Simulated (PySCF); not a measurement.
Gas-phase reaction: H + 2 SiF3 ⇌ SiHF2 + SiF4

Computed with PySCF (xtb for GFN2) and rigid-rotor harmonic-oscillator thermochemistry at 1 bar. † marks an energy on the PBE0/def2-TZVP geometry and frequencies; other levels use their own. CCSD(T) freezes the core. Open shells (unrestricted): H (multiplicity 2), SiF3 (multiplicity 2), SiHF2 (multiplicity 2); the rest are closed-shell singlets. GFN2 has no spin-polarisation term. SiHF2: computed as isolated molecules; such fragments, hydroxides, amides, oligomers or adducts are transient or little studied in the gas. CCSD(T) isn't extrapolated to the basis-set limit; its ΔH°(298 K) is -414.1 kJ in def2-SVP and -422.4 kJ in def2-TZVPP. The harmonic model lacks anharmonicity and excited electronic states, which grow with temperature; levels with a mode under 35 cm⁻¹ are left out.

ΔH° and ΔS° at 298 K: CCSD(T)/def2-TZVPP† -422 kJ, -125 J/K; GFN2-xTB -527 kJ, -120 J/K; HF/def2-TZVP† -341 kJ, -125 J/K.

Problem. With the heat capacities included, give log10 K (1 bar) at 500, 800, 1000, 1400, 2500 K from CCSD(T)/def2-TZVPP†, GFN2-xTB, HF/def2-TZVP†.

Solution. 
```tsv
T (K)	CCSD(T)/def2-TZVPP†	GFN2-xTB	HF/def2-TZVP†
500	37.5	48.7	29.0
800	20.8	27.9	15.5
1000	15.3	21.0	11.0
1400	8.9	13.1	5.8
2500	1.9	4.4	0.2
```
